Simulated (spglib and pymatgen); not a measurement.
## KTl(SO4)2 structure problem

An unreduced description of a crystal follows.

```
KTl(SO4)2
1.0
    0.00000    -2.86862     8.72498
   -2.48430    -1.43431    17.44995
   -4.96860     2.86862    -8.72498
K O S Tl
1 8 2 1
Direct
  0.77005   0.40366   0.23441
  0.87460   0.56861   0.00146
  0.36539   0.80832   0.53208
  0.36454   0.23872   0.16641
  0.17471   0.99900   0.93674
  0.46420   0.13906   0.73196
  0.63655   0.83811   0.30242
  0.80640   0.66826   0.46736
  0.47400   0.96922   0.73686
  0.28659   0.88712   0.99268
  0.25351   0.92020   0.47614
  0.77005   0.40366   0.73441
```

Task: Reduce this cell to its standard setting and name the space group.

Result: Trigonal, point group 32, Pearson symbol hR12; the primitive cell holds 12 atoms. Sites, in one of the equivalent choices of origin:

Space group R32, hexagonal axes (No. 155); a = b = 4.9686 Å, c = 26.1749 Å, α = β = 90.00°, γ = 120.00°

| atom | site | symmetry | x | y | z |
|---|---|---|---|---|---|
| K | 3b | 32 | 0.0000 | 0.0000 | 0.5000 |
| Tl | 3a | 32 | 0.0000 | 0.0000 | 0.0000 |
| S | 6c | 3. | 0.0000 | 0.0000 | 0.2583 |
| O | 18f | 1 | 0.3762 | 0.3228 | 0.0558 |
| O | 6c | 3. | 0.0000 | 0.0000 | 0.2023 |

The structure is the DFT-relaxed one (GGA, GGA+U or r2SCAN) of Materials Project entry mp-1211257. (spglib and pymatgen; tolerance 0.01 Å.)
